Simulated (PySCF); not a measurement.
Gas-phase reaction: trisilylamine ⇌ NH2 + H + 3 SiH2

Energies from PySCF, thermal terms from the rigid-rotor harmonic-oscillator model, ideal gas at 1 bar. † marks an energy on the PBE0/def2-TZVP geometry and frequencies; other levels use their own. MP2 freezes the core. 6-31G* has spherical d functions here. Open shells (unrestricted): NH2 (multiplicity 2), H (multiplicity 2); the rest are closed-shell singlets. MP2 isn't extrapolated to the basis-set limit; its ΔH°(298 K) is 1283.8 kJ in def2-SVP and 1337.2 kJ in def2-TZVPP. The harmonic model lacks anharmonicity and excited electronic states, which grow with temperature; levels with a mode under 35 cm⁻¹ are left out. Internal rotation in trisilylamine is treated as a harmonic vibration of one conformer, which makes the entropy rough.

ΔH° and ΔS° at 298 K: BLYP/def2-TZVP† 1179 kJ, 565 J/K; HF/6-31G* 1083 kJ, 575 J/K; MP2/def2-SVP† 1284 kJ, 565 J/K.

Problem. With the heat capacities included, give log10 K (1 bar) at 500, 800, 1400, 1600, 2500 K from BLYP/def2-TZVP†, HF/6-31G*, MP2/def2-SVP†.

Solution. 
```json
[
 {"T (K)": "500", "BLYP/def2-TZVP†": "-93.5", "HF/6-31G*": "-83.0", "MP2/def2-SVP†": "-104.5"},
 {"T (K)": "800", "BLYP/def2-TZVP†": "-47.4", "HF/6-31G*": "-40.5", "MP2/def2-SVP†": "-54.2"},
 {"T (K)": "1400", "BLYP/def2-TZVP†": "-14.8", "HF/6-31G*": "-10.5", "MP2/def2-SVP†": "-18.7"},
 {"T (K)": "1600", "BLYP/def2-TZVP†": "-9.4", "HF/6-31G*": "-5.6", "MP2/def2-SVP†": "-12.8"},
 {"T (K)": "2500", "BLYP/def2-TZVP†": "3.7", "HF/6-31G*": "6.5", "MP2/def2-SVP†": "1.6"}
]
```
